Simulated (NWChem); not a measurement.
System meant: CH₃FSSe; SMILES F[Se]SC

NWChem input:

```
start job
memory heap 200 mb stack 900 mb global 1100 mb
geometry units angstroms noautoz
  Se     0.371182    -0.817520     0.122912
  F     -1.220343    -1.538034    -0.296687
  S      0.211748     1.209614    -0.618402
  C     -0.617879     2.140121     0.737497
  H     -1.627275     1.756686     0.894869
  H     -0.671260     3.181214     0.403756
  H     -0.038343     2.080387     1.660490
end
basis spherical
  Se library def2-svp
  F library def2-svp
  S library def2-svp
  C library def2-svp
  H library def2-svp
end
dft
  xc xpbe96 cpbe96
  iterations 4
  mulliken
end
task dft energy
```

End of the output:

```
    Atom       Charge   Shell Charges
 -----------   ------   -------------------------------------------------------
    1 Se  34    33.88   2.00  2.00  1.96  1.18  0.69  5.99  5.79  1.97  2.02  7.83  2.04  0.41
    2 F    9     9.28   1.98  1.05  0.83  3.18  2.23  0.01
    3 S   16    15.76   2.00  1.95  1.02  0.68  5.80  1.83  2.37  0.11
    4 C    6     6.18   1.96  0.61  0.34  1.87  1.33  0.06
    5 H    1     0.97   0.64  0.26  0.07
    6 H    1     0.96   0.63  0.26  0.07
    7 H    1     0.97   0.64  0.26  0.07

 center of mass
 --------------
 x =   0.06879381 y =  -0.22395397 z =  -0.01824397

 moments of inertia (a.u.)
 ------------------
         853.115904812290          -0.000000000000          -0.000000000000
          -0.000000000000         262.432795627967           0.000000000000
          -0.000000000000           0.000000000000         935.440939324854

     Multipole analysis of the density
     ---------------------------------

     L   x y z        total         alpha         beta         nuclear
     -   - - -        -----         -----         ----         -------
     0   0 0 0     -0.000000    -34.000000    -34.000000     68.000000

     1   1 0 0      0.223140      0.111570      0.111570      0.000000
     1   0 1 0      1.051292      0.525646      0.525646     -0.000000
     1   0 0 1      0.431099      0.215550      0.215550     -0.000000

     2   2 0 0    -32.243095    -59.488595    -59.488595     86.734094
     2   1 1 0     -2.316882      2.771809      2.771809     -7.860500
     2   1 0 1     -0.045497      2.488309      2.488309     -5.022115
     2   0 2 0    -29.004670   -215.258469   -215.258469    401.512268
     2   0 1 1      0.205537     -6.316379     -6.316379     12.838296
     2   0 0 2    -32.117254    -41.420600    -41.420600     50.723945

 ------------------------------------------------------------------------
 dft energy failed                                                                                  0
 ------------------------------------------------------------------------
 ------------------------------------------------------------------------
  current input line :
    24: task dft energy
 ------------------------------------------------------------------------
 ------------------------------------------------------------------------
 This type of error is most commonly associated with calculations not reaching convergence criteria
 ------------------------------------------------------------------------
 For more information see the NWChem manual at https://nwchemgit.github.io

0:dft energy failed:Received an Error in Communication
```

Problem. Find the fault in this run and fix the input.

Solution. The run did not converge; its last values are not results. Cause: the SCF was allowed too few iterations. This input runs:
```
start job
memory heap 200 mb stack 900 mb global 1100 mb
geometry units angstroms noautoz
  Se     0.371182    -0.817520     0.122912
  F     -1.220343    -1.538034    -0.296687
  S      0.211748     1.209614    -0.618402
  C     -0.617879     2.140121     0.737497
  H     -1.627275     1.756686     0.894869
  H     -0.671260     3.181214     0.403756
  H     -0.038343     2.080387     1.660490
end
basis spherical
  Se library def2-svp
  F library def2-svp
  S library def2-svp
  C library def2-svp
  H library def2-svp
end
dft
  xc xpbe96 cpbe96
  iterations 150
  mulliken
end
task dft energy
```
It converges to -2938.28457 Ha (PBE/def2-SVP).
